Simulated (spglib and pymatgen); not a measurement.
# Gd2(Al3Ir)3: one structure

This cell was written in a non-standard basis with a shifted origin.

```
Gd2(Al3Ir)3
1.0
   -4.15459     7.22057    -8.76112
   -1.80795   -12.44926   -10.00186
    0.86108    -0.49106     9.41343
Al Gd Ir
18 4 6
Direct
  0.61719   0.14141   0.22763
  0.16675   0.35339   0.16543
  0.61719   0.80793   0.24667
  0.16675   0.14551   0.95755
  0.94271   0.47069   0.73495
  0.54029   0.93622   0.12180
  0.61719   0.80793   0.89415
  0.94271   0.80417   0.71591
  0.61719   0.14141   0.58015
  0.39315   0.46659   0.00503
  0.94771   0.13993   0.03115
  0.94771   0.13993   0.43471
  0.61219   0.47217   0.52787
  0.94271   0.80417   0.06843
  0.39315   0.25871   0.79715
  0.94271   0.47069   0.38243
  0.01961   0.67588   0.84078
  0.61219   0.47217   0.93143
  0.94599   0.47736   0.06864
  0.61391   0.13474   0.89394
  0.94599   0.80078   0.39206
  0.61391   0.81132   0.57052
  0.27995   0.13438   0.80962
  0.27995   0.13438   0.30962
  0.27995   0.80605   0.48129
  0.27995   0.80605   0.98129
  0.27995   0.47772   0.65296
  0.27995   0.47772   0.15296
```

Determine the space group and list the independent atoms.

Orthorhombic, point group mmm, Pearson symbol oS56; the primitive cell holds 28 atoms. Sites, in one of the equivalent choices of origin:

Space group Cmcm (No. 63); a = 12.9883 Å, b = 7.5856 Å, c = 9.4655 Å, α = β = γ = 90.00°

| atom | site | symmetry | x | y | z |
|---|---|---|---|---|---|
| Gd | 8g | ..m | 0.3383 | 0.3330 | 0.2500 |
| Al | 16h | 1 | 0.1667 | 0.1686 | 0.0737 |
| Al | 8g | ..m | 0.1039 | 0.4434 | 0.2500 |
| Al | 8f | m.. | 0.0000 | 0.6661 | 0.0482 |
| Al | 4c | m2m | 0.0000 | 0.1302 | 0.2500 |
| Ir | 8e | 2.. | 0.3283 | 0.0000 | 0.0000 |
| Ir | 4a | 2/m.. | 0.0000 | 0.0000 | 0.0000 |

Coordinates from mp-569472 of the Materials Project (computed, not measured). By spglib and pymatgen, symprec 0.01 Å.
